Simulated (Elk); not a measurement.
**CoAu2: magnetism against volume**

Aim: follow moments and order energies of CoAu2 with volume.

Main program and level: Elk 11.2.3 (patched build); LDA (Perdew-Wang); all-electron APW+lo, Dirac cores, scalar-relativistic bands.

### 1. The structure

The structure is tetragonal, space group I4/mmm (No. 139). The conventional cell has a = 3.291 Å, b = 3.291 Å, c = 8.408 Å, α = 90.00°, β = 90.00°, γ = 90.00°. Nearest to Co lie 10 Au at 2.65 to 2.94 Å. Nearest to Au lie 5 Au at 2.52 to 2.87 Å and 5 Co at 2.65 to 2.94 Å. invented: MnAu2 (I4/mmm) with Co for Mn. Farther neighbours are not listed.

The cell is a made-up one and need not be a known phase.

The settings of this session are not all sound (see the inputs), so it shows what such settings give, not the properties of the crystal.

### 2. Factor 0.94, start ferro +

The series opens at one end, with each start in turn.

All lengths scale alike; the factor is that of the volume. Atoms keep their fractional places. The sphere radii are fixed at values that fit the tightest cell, so that all points share one basis rule.

The last three numbers of an atom's line are a seed field in its sphere. It points against the wanted moment and shrinks by the factor reducebf each loop.

elk.in

```
! muffin-tin radii typed in the species files (bohr): Au 2.2996, Co 1.971
tasks
  0

xctype
  3

rgkmax
  7.0

nempty
  12

swidth
  0.008

reducebf
  0.5

epsengy
  1e-05

maxscl
  100

lmaxi
  3

mixtype
  1

beta0
  0.1

spinpol
  .true.

sppath
  './'

avec
  -3.04589242997 3.04589242997 7.78183618789
  3.04589242997 -3.04589242997 7.78183618789
  3.04589242997 3.04589242997 -7.78183618789

atoms
  2
  'Co.in'
  1
  0.0000000000 0.0000000000 0.0000000000   0.000000 0.000000 -0.100000
  'Au.in'
  2
  0.3500000000 0.3500000000 0.0000000000   0.000000 0.000000 0.000000
  0.6500000000 0.6500000000 0.0000000000   0.000000 0.000000 0.000000

ngridk
  6 6 6
```

Run with:

```sh
$ OMP_NUM_THREADS=4 elk
```

Numbers of over 12 decimals in the logs are rounded to 6 here.

What it wrote:

```text
Warning(gndstate): core states of species 1 leak from the muffin-tin :   0.4343964795E-02
Warning(gndstate): core states of species 2 leak from the muffin-tin :   0.1440221333E-02

--- INFO.OUT ---
┌─────────────────────────┐
│ Elk code version 11.2.3 │
└─────────────────────────┘

All units are atomic (Hartree, Bohr, etc.)

┌─────────────────────────────────────────────────┐
│ Ground-state run starting from atomic densities │
└─────────────────────────────────────────────────┘

Lattice vectors :
  -3.045892430       3.045892430       7.781836188
   3.045892430      -3.045892430       7.781836188
   3.045892430       3.045892430      -7.781836188

Species : 1 (Co)
 parameters loaded from : Co.in
 name : cobalt
 nuclear charge    :   -27.00000000
 electronic charge :    27.00000000
 atomic mass :    107428.6517
 muffin-tin radius :    1.971000000
 number of radial points in muffin-tin :    497
 inner part over the whole radius :   0.9954510295E-02
 number on inner part of muffin-tin    :    349
 approximate nuclear radius :   0.7243775530E-04
 number of mesh points to nuclear radius :    169
 atomic positions (lattice), magnetic fields (Cartesian) :
  1 :   0.00000000  0.00000000  0.00000000    0.00000000  0.00000000 -0.10000000

Species : 2 (Au)
 parameters loaded from : Au.in
 name : gold
 nuclear charge    :   -79.00000000
 electronic charge :    79.00000000
 atomic mass :    359048.0562
 muffin-tin radius :    2.299600000
 number of radial points in muffin-tin :    697
 inner part over the whole radius :   0.9905252622E-02
 number on inner part of muffin-tin    :    498
 approximate nuclear radius :   0.1033733540E-03
 number of mesh points to nuclear radius :    265
 atomic positions (lattice), magnetic fields (Cartesian) :
  1 :   0.35000000  0.35000000  0.00000000    0.00000000  0.00000000  0.00000000
  2 :  -0.35000000 -0.35000000  0.00000000    0.00000000  0.00000000  0.00000000

Total number of atoms per unit cell :    3
Total muffin-tin volume :    133.9505063
 ratio of muffin-tin to unit cell volume :   0.4638453004

Spin treatment :
 spin-polarised
 global magnetic field (Cartesian) :    0.000000000       0.000000000       0.000000000
 collinear magnetisation in z-direction

Number of Bravais lattice symmetries :   16
Number of crystal symmetries         :   16
Crystal has inversion symmetry
Real symmetric eigensolver will be used

k-point grid :      6     6     6
k-point offset :    0.000000000       0.000000000       0.000000000
k-point set is reduced with full crystal symmetry group
Total number of k-points :       30

Muffin-tin radius times maximum |G+k| :    7.000000000
 using average radius
Maximum |G+k| for APW functions       :    3.196249734
Maximum (1/2)|G+k|²                   :    5.108006180
Maximum |G| for potential and density :    12.00000000
Constant for pseudocharge density :    7
 order of it for each species :   14  14
 order of it for pair densities of each species (exact exchange by exxq0 0: 14) :    7  11
Radial integration step length :    1

G-vector grid sizes :     35    35    35
Number of G-vectors :     8385

Maximum angular momentum used for
 APW functions            :    8
 outer part of muffin-tin :    6
 inner part of muffin-tin :    3

Number of empty states         :     36
Total number of valence states :    150
Total number of core states    :    108

Third-order local-orbitals added for an l without core states : T
Total number of local-orbitals :     98

Exchange-correlation functional :      3     0     0
 Perdew-Wang/Ceperley-Alder, Phys. Rev. B 45, 13244 (1992)
 gradient requirement :    0
 local density approximation (LDA)

Smearing type :    3
 Fermi-Dirac
Smearing width :   0.8000000000E-02
Effective electronic temperature (K) :    2526.200198

Mixing type :    1
 Adaptive linear mixing

Kohn-Sham potential initialised from atomic data

┌──────────────────────────────┐
│ Self-consistent loop started │
└──────────────────────────────┘

┌─────────────────┐
│ Loop number : 1 │
└─────────────────┘

Energies :
 Fermi                       :     0.248546
 sum of occupied eigenvalues :     -24216.225595121
 electron kinetic            :      45140.632073764
 core electron kinetic       :      43248.033930364
 Coulomb                     :     -83831.090150409
 Coulomb potential           :     -68372.118685714
 nuclear-nuclear             :     -3899.5006067938
 electron-nuclear            :     -91583.316962599
 Hartree                     :      11651.727418984
 Madelung                    :     -49645.030807552
 xc potential                :     -984.70491322799
 xc effective B-field        :    -0.10120301771981E-01
 external B-field            :      0.000000
 exchange                    :     -748.01731531178
 correlation                 :     -18.905033700535
 electron entropic           :    -0.17374969676249E-01
 total energy                :     -39457.397800627
 (external B-field energy excluded from total)

Density of states at Fermi energy :    82.91167585
 (states/Hartree/unit cell)

Estimated indirect band gap :   0.1789722683E-02
 from k-point 27 to k-point 9
Estimated direct band gap   :   0.3057359748E-02
 at k-point 27

Charges :
 core                        :    108.0000000
 valence                     :    77.00000000
 interstitial                :    6.488215653
 muffin-tins (core leakage)
  species : 1 (Co)
   atom 1                    :    26.72678048     (  0.4315212246E-02)
  species : 2 (Au)
   atom 1                    :    75.89250193     (  0.1586417393E-02)
   atom 2                    :    75.89250193     (  0.1586417393E-02)
 total in muffin-tins        :    178.5117843
 total calculated charge     :    184.9919161
 total charge                :    185.0000000
 error                       :   0.8083922626E-02

Moments :
 interstitial                :  -0.9620439576E-01
 muffin-tins
  species : 1 (Co)
   atom 1                    :   0.6441744220
  species : 2 (Au)
   atom 1                    :   0.9269496330E-01
   atom 2                    :   0.9269496330E-01
 total in muffin-tins        :   0.8295643486
 total moment                :   0.7333599528

[... earlier loops left out ...]

┌──────────────────┐
│ Loop number : 45 │
└──────────────────┘

Energies :
 Fermi                       :     0.414323
 sum of occupied eigenvalues :     -24203.341150951
 electron kinetic            :      45150.421037674
 core electron kinetic       :      43243.558761850
 Coulomb                     :     -83849.021719424
 Coulomb potential           :     -68335.398570328
 nuclear-nuclear             :     -3899.5006067938
 electron-nuclear            :     -91657.220615786
 Hartree                     :      11707.699503156
 Madelung                    :     -49681.322434259
 xc potential                :     -1018.3217551554
 xc effective B-field        :    -0.41863050660520E-01
 external B-field            :      0.000000
 exchange                    :     -748.33196434048
 correlation                 :     -18.907058067901
 electron entropic           :    -0.18928637097905E-01
 total energy                :     -39465.858632795
 (external B-field energy excluded from total)

Density of states at Fermi energy :    94.15940066
 (states/Hartree/unit cell)

Estimated indirect band gap :   0.6530176210E-03
 from k-point 20 to k-point 17
Estimated direct band gap   :   0.1823266157E-02
 at k-point 13

Charges :
 core                        :    108.0000000
 valence                     :    77.00000000
 interstitial                :    6.164874794
 muffin-tins (core leakage)
  species : 1 (Co)
   atom 1                    :    25.11059590     (  0.4343964795E-02)
  species : 2 (Au)
   atom 1                    :    76.86226465     (  0.1440221333E-02)
   atom 2                    :    76.86226465     (  0.1440221333E-02)
 total in muffin-tins        :    178.8351252
 total calculated charge     :    184.9921484
 total charge                :    185.0000000
 error                       :   0.7851592424E-02

Moments :
 interstitial                :   0.8804769467E-02
 muffin-tins
  species : 1 (Co)
   atom 1                    :    1.461964002
  species : 2 (Au)
   atom 1                    :   0.6087163953E-01
   atom 2                    :   0.6087163953E-01
 total in muffin-tins        :    1.583707281
 total moment                :    1.592512051

┌──────────────────────────────┐
│ Self-consistent loop stopped │
└──────────────────────────────┘

Warning : core states of species 1 leak from the muffin-tin :   0.4343964795E-02

Warning : core states of species 2 leak from the muffin-tin :   0.1440221333E-02

Wrote STATE.OUT
```

The job ended after 2.8 min (4 threads of Arm Neoverse V1, shared host; peak memory 0.33 GiB; 10 min of CPU time).

Spin moment in the muffin-tin sphere by atom:

| atom | spin moment in the muffin-tin sphere (μB) |
| --- | --- |
| Co1 | 1.46 |
| Au2 | 0.06 |
| Au3 | 0.06 |

Read from the output:

```
density of states at the Fermi level : 3.460 states/eV/cell
moment between the spheres           : 0.008805 μB
magnetization                        : 1.593 μB
final state                          : ferromagnetic
```

After 45 cycles the largest moment stands at 1.46 μB.

### 3. Factor 0.94, start no spin polarisation

Changes to elk.in since step 2:

```diff
@@ -16,5 +16,2 @@
 
-reducebf
-  0.5
-
 epsengy
@@ -34,5 +31,2 @@
 
-spinpol
-  .true.
-
 sppath
@@ -49,3 +43,3 @@
   1
-  0.0000000000 0.0000000000 0.0000000000   0.000000 0.000000 -0.100000
+  0.0000000000 0.0000000000 0.0000000000   0.000000 0.000000 0.000000
   'Au.in'
```

Run with:

```sh
$ OMP_NUM_THREADS=4 elk
```

What it wrote:

```text
Warning(gndstate): core states of species 1 leak from the muffin-tin :   0.4354487871E-02
Warning(gndstate): core states of species 2 leak from the muffin-tin :   0.1438669533E-02

--- INFO.OUT ---
┌─────────────────────────┐
│ Elk code version 11.2.3 │
└─────────────────────────┘

All units are atomic (Hartree, Bohr, etc.)

┌─────────────────────────────────────────────────┐
│ Ground-state run starting from atomic densities │
└─────────────────────────────────────────────────┘

Lattice vectors :
[...]
species : 2 (Au)
   atom 1                    :    76.85461269     (  0.1438669533E-02)
   atom 2                    :    76.85461269     (  0.1438669533E-02)
 total in muffin-tins        :    178.8397181
 total calculated charge     :    184.9921345
 total charge                :    185.0000000
 error                       :   0.7865535110E-02

┌──────────────────────────────┐
│ Self-consistent loop stopped │
└──────────────────────────────┘

Warning : core states of species 1 leak from the muffin-tin :   0.4354487871E-02

Warning : core states of species 2 leak from the muffin-tin :   0.1438669533E-02

Wrote STATE.OUT

[key lines of the parts left out:]
total energy                :     -39465.854722587
```

Wall time 32 s (4 threads); peak memory 0.14 GiB.

Read from the output:

- density of states at the Fermi level: 4.341 states/eV/cell
- final state: non-magnetic (no spin polarisation)

It lies 106 meV a seeded atom over the parallel start.

### 4. Factor 1.1, start ferro +

The other end of the series.

elk.in

```
! muffin-tin radii typed in the species files (bohr): Au 2.2996, Co 1.971
tasks
  0

xctype
  3

rgkmax
  7.0

nempty
  12

swidth
  0.008

reducebf
  0.5

epsengy
  1e-05

maxscl
  100

lmaxi
  3

mixtype
  1

beta0
  0.1

spinpol
  .true.

sppath
  './'

avec
  -3.20973742001 3.20973742001 8.20043760015
  3.20973742001 -3.20973742001 8.20043760015
  3.20973742001 3.20973742001 -8.20043760015

atoms
  2
  'Co.in'
  1
  0.0000000000 0.0000000000 0.0000000000   0.000000 0.000000 -0.100000
  'Au.in'
  2
  0.3500000000 0.3500000000 0.0000000000   0.000000 0.000000 0.000000
  0.6500000000 0.6500000000 0.0000000000   0.000000 0.000000 0.000000

ngridk
  6 6 6
```

Run with:

```sh
$ OMP_NUM_THREADS=4 elk
```

What it wrote:

```text
Warning(gndstate): core states of species 1 leak from the muffin-tin :   0.4273124567E-02
Warning(gndstate): core states of species 2 leak from the muffin-tin :   0.1422905589E-02

--- INFO.OUT ---
┌─────────────────────────┐
│ Elk code version 11.2.3 │
└─────────────────────────┘

All units are atomic (Hartree, Bohr, etc.)

┌─────────────────────────────────────────────────┐
│ Ground-state run starting from atomic densities │
└─────────────────────────────────────────────────┘

Lattice vectors :
[...]
Moments :
 interstitial                :   0.1661485723E-01
 muffin-tins
  species : 1 (Co)
   atom 1                    :    1.713708437
  species : 2 (Au)
   atom 1                    :   0.4827700813E-01
   atom 2                    :   0.4827700813E-01
 total in muffin-tins        :    1.810262453
 total moment                :    1.826877311

┌──────────────────────────────┐
│ Self-consistent loop stopped │
└──────────────────────────────┘

Warning : core states of species 1 leak from the muffin-tin :   0.4273124567E-02

Warning : core states of species 2 leak from the muffin-tin :   0.1422905589E-02

Wrote STATE.OUT

[key lines of the parts left out:]
total energy                :     -39465.845803342
```

Wall time 3.2 min (4 threads); peak memory 0.34 GiB.

Numbers from this step:

* density of states at the Fermi level: 3.943 states/eV/cell
* moment between the spheres: 0.01662 μB
* magnetization: 1.827 μB
* final state: ferromagnetic
* largest moment: 1.714 μB

After 51 cycles the largest moment stands at 1.71 μB.

### 5. Trends

The largest sphere moment, ferro + by volume:

| volume (factor) | largest sphere moment, ferro + (μB) |
| --- | --- |
| 0.9400 | 1.46 |
| 0.9700 | 1.52 |
| 1.0000 | 1.57 |
| 1.0300 | 1.62 |
| 1.0600 | 1.66 |
| 1.1000 | 1.71 |

Table of energy less that of the parallel start, no spin polarisation by volume:

| volume (factor) | energy less that of the parallel start, no spin polarisation (meV a seeded atom) |
| --- | --- |
| 0.9400 | 106 |
| 0.9700 | 125 |
| 1.0000 | 144 |
| 1.0300 | 161 |
| 1.0600 | 179 |
| 1.1000 | 200 |

Table of energy over the lowest by volume; values in meV an atom:

| volume (factor) | ferro + | no spin polarisation |
| --- | --- | --- |
| 0.9400 | 13.0 | 48.4 |
| 0.9700 | 0 | 41.8 |
| 1.0000 | 13.4 | 61.3 |
| 1.0300 | 44.1 | 97.6 |
| 1.0600 | 67.6 | 127 |
| 1.1000 | 129 | 196 |

### 6. What came out

- moment, parallel start: 1.46 to 1.71 μB
- states met from spin-polarised starts: ferromagnetic

In words: The moment of the parallel start goes from 1.46 μB at 0.94 to 1.71 μB at 1.1. The spinless run goes from 106 to 200 meV a seeded atom against the parallel start.

[Logs and program files are shortened in this print: banners, set-up blocks, solver, clock and traceback lines can be left out without a mark of their own.]

[Logs are printed without paths, hosts, clocks, repeated set-up lines and the standing remarks that a program may print on its own settings, such as how far it seeks lower states.]

[Hosts, paths, dates, database ids (printed as entryN), source tags and the programs' standing remarks are cut or masked in the printed files.]

[Where a cell is said to come from a database of computed structures, the database is the Materials Project.]
